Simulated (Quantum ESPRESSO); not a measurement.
## Quantum ESPRESSO run on AgAu (P1, 2 atoms in the cell): self-consistent single point

Method of the run: PBEsol, PSlibrary PAW (PBE) pseudopotentials (plane waves; Quantum ESPRESSO 7.5).

This input was run:

```fortran
&control
    calculation = 'scf'
    prefix = 'AgAu'
    outdir = './work'
    pseudo_dir = './'
    tprnfor = .true.
    tstress = .true.
/
&system
    ibrav = 0
    nat = 2
    ntyp = 2
    ecutwfc = 50
    ecutrho = 450
    occupations = 'smearing'
    smearing = 'marzari-vanderbilt'
    degauss = 0.0073499
    input_dft = 'pbesol'
/
&electrons
    conv_thr = 1.0d-10
    mixing_beta = 0.7
/
ATOMIC_SPECIES
Ag   107.8682  Ag.pbe-n-kjpaw_psl.1.0.0.UPF
Au   196.9666  Au.pbe-n-kjpaw_psl.1.0.0.UPF
ATOMIC_POSITIONS angstrom
Ag   -0.0550168265    0.0396744747    2.3539785662
Au    1.5226032941    0.8076353447   -0.0055235662
K_POINTS automatic
9 9 5  0 0 0
CELL_PARAMETERS angstrom
   2.9351700000     0.0000000000     0.0000000000
  -1.4675850000     2.5419320000     0.0000000000
   0.0000000000     0.0000000000     4.6969100000
```

Output (repeated stretches shortened):

```
     file Ag.pbe-n-kjpaw_psl.1.0.0.UPF: wavefunction(s)  5S 5P renormalized
     file Au.pbe-n-kjpaw_psl.1.0.0.UPF: wavefunction(s)  6S 5D renormalized
     G-vector sticks info
     --------------------
     sticks:   dense  smooth     PW     G-vecs:    dense   smooth      PW
     Sum         955     421    127                38177    11343    1913

     bravais-lattice index     =            0
     lattice parameter (alat)  =       5.5467  a.u.
     unit-cell volume          =     236.4863 (a.u.)^3
     number of atoms/cell      =            2
     number of atomic types    =            2
     number of electrons       =        22.00
     number of Kohn-Sham states=           15
     kinetic-energy cutoff     =      50.0000  Ry
     charge density cutoff     =     450.0000  Ry
     scf convergence threshold =      1.0E-10
     mixing beta               =       0.7000
     number of iterations used =            8  plain     mixing
     Exchange-correlation= PBESOL
                           (   1   4  10   8   0   0   0)

     crystal axes: (cart. coord. in units of alat)
               a(1) = (   1.000000   0.000000   0.000000 )
               a(2) = (  -0.500000   0.866025   0.000000 )
               a(3) = (   0.000000   0.000000   1.600217 )

     reciprocal axes: (cart. coord. in units 2 pi/alat)
               b(1) = (  1.000000  0.577350 -0.000000 )
               b(2) = (  0.000000  1.154700  0.000000 )
               b(3) = (  0.000000 -0.000000  0.624915 )

     ./Ag.pbe-n-kjpaw_psl.1.0.0.UPF
     Pseudo is Projector augmented-wave + core cor, Zval = 11.0
     Shape of augmentation charge: PSQ
     Using radial grid of 1237 points,  6 beta functions with:
     Q(r) pseudized with 0 coefficients

     ./Au.pbe-n-kjpaw_psl.1.0.0.UPF
     Pseudo is Projector augmented-wave + core cor, Zval = 11.0
     Shape of augmentation charge: PSQ
     Using radial grid of 1279 points,  6 beta functions with:
     Q(r) pseudized with 0 coefficients

     atomic species   valence    mass     pseudopotential
     Ag               11.00   107.86820     Ag( 1.00)
     Au               11.00   196.96660     Au( 1.00)

     No symmetry found

   Cartesian axes

     site n.     atom                  positions (alat units)
         1        Ag     tau(   1) = (  -0.0187440   0.0135169   0.8019905  )
         2        Au     tau(   2) = (   0.5187445   0.2751579  -0.0018819  )

     number of k points=   203  Marzari-Vanderbilt smearing, width (Ry)=  0.0073

     Number of k-points >= 100: set verbosity='high' to print them.

     Dense  grid:    38177 G-vectors     FFT dimensions: (  40,  40,  60)

     Smooth grid:    11343 G-vectors     FFT dimensions: (  25,  25,  40)

     Initial potential from superposition of free atoms

     starting charge      21.9995, renormalised to      22.0000

     Self-consistent Calculation

     iteration #  1     ecut=    50.00 Ry     beta= 0.70
     Davidson diagonalization with overlap
     ethr =  1.00E-02,  avg # of iterations =  4.7

     Threshold (ethr) on eigenvalues was too large:
     Diagonalizing with lowered threshold

     Davidson diagonalization with overlap
     ethr =  6.52E-04,  avg # of iterations =  2.0

     total energy              =   -1114.99150058 Ry
     estimated scf accuracy    <       0.16271037 Ry

     iteration #  2     ecut=    50.00 Ry     beta= 0.70
     Davidson diagonalization with overlap
     ethr =  7.40E-04,  avg # of iterations =  3.4

     total energy              =   -1115.01801315 Ry
     estimated scf accuracy    <       0.33603210 Ry

     iteration #  3     ecut=    50.00 Ry     beta= 0.70
     Davidson diagonalization with overlap
     ethr =  7.40E-04,  avg # of iterations =  2.0

     total energy              =   -1115.08039171 Ry
     estimated scf accuracy    <       0.01396938 Ry

   [... 9 blocks of this kind left out ...]

     iteration # 13     ecut=    50.00 Ry     beta= 0.70
     Davidson diagonalization with overlap
     ethr =  1.69E-11,  avg # of iterations =  3.3

     total energy              =   -1115.08416413 Ry
     estimated scf accuracy    <          1.7E-10 Ry

     iteration # 14     ecut=    50.00 Ry     beta= 0.70
     Davidson diagonalization with overlap
     ethr =  7.58E-13,  avg # of iterations =  5.4

     End of self-consistent calculation

     Number of k-points >= 100: set verbosity='high' to print the bands.

     the Fermi energy is    13.7885 ev

!    total energy              =   -1115.08416413 Ry
     estimated scf accuracy    <          8.0E-11 Ry
     smearing contrib. (-TS)   =       0.00000603 Ry
     internal energy E=F+TS    =   -1115.08417016 Ry

     The total energy is F=E-TS. E is the sum of the following terms:
     one-electron contribution =      13.32869540 Ry
     hartree contribution      =      22.77920263 Ry
     xc contribution           =     -53.95013723 Ry
     ewald contribution        =    -142.36585147 Ry
     one-center paw contrib.   =    -954.87607950 Ry

     convergence has been achieved in  14 iterations

     Forces acting on atoms (cartesian axes, Ry/au):

     atom    1 type  1   force =     0.00585241   -0.00374435   -0.00296309
     atom    2 type  2   force =    -0.00585241    0.00374435    0.00296309

     Total force =     0.010682     Total SCF correction =     0.000001

          total   stress  (Ry/bohr**3)                   (kbar)     P=      -56.33
  -0.00048237  -0.00004473  -0.00000517          -70.96       -6.58       -0.76
  -0.00004473  -0.00054560   0.00000339           -6.58      -80.26        0.50
  -0.00000517   0.00000339  -0.00012088           -0.76        0.50      -17.78

   JOB DONE.
```

The run converged in 14 iterations.

The starting cell comes from a database of computed structures (which also holds hypothetical and non-ambient phases and stackings), without a prior relaxation at this level. Its atoms were displaced at random from the sites of space group no. 187. With a pressure of about -6 GPa the cell is away from its equilibrium volume at this level.

Cost on one core of a shared machine: roughly 2 min.
